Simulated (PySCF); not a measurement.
Gas-phase reaction: 2 BF2OH + BOF + 4 OH → F2O + 3 BF(OH)2

Method: PySCF energies plus ideal-gas RRHO corrections (1 bar). † marks an energy on the PBE0/def2-TZVP geometry and frequencies; other levels use their own. MP2 freezes the core. 6-31G* has spherical d functions here. Open shells (unrestricted): OH (multiplicity 2); the rest are closed-shell singlets. Spin-orbit splitting is ignored; it lowers the true energy and changes the entropy of OH. BF2OH, BF(OH)2: computed as isolated molecules; such fragments, hydroxides, amides, oligomers or adducts are transient or little studied in the gas. MP2 isn't extrapolated to the basis-set limit.

HF/6-31G* gives ΔH°(298 K) = -18 kJ.

What do MP2/def2-TZVPP†, ωB97X-V/def2-TZVP†, MP2/def2-SVP† give?

MP2/def2-TZVPP†: -525 kJ; ωB97X-V/def2-TZVP†: -519 kJ; MP2/def2-SVP†: -492 kJ. For scale, ΔH°(298 K) is -18 kJ at this level, -519 kJ at ωB97M-V/def2-TZVP†, and runs from -1034 to -17 kJ over the 20 levels computed († marks an energy on the PBE0/def2-TZVP geometry).
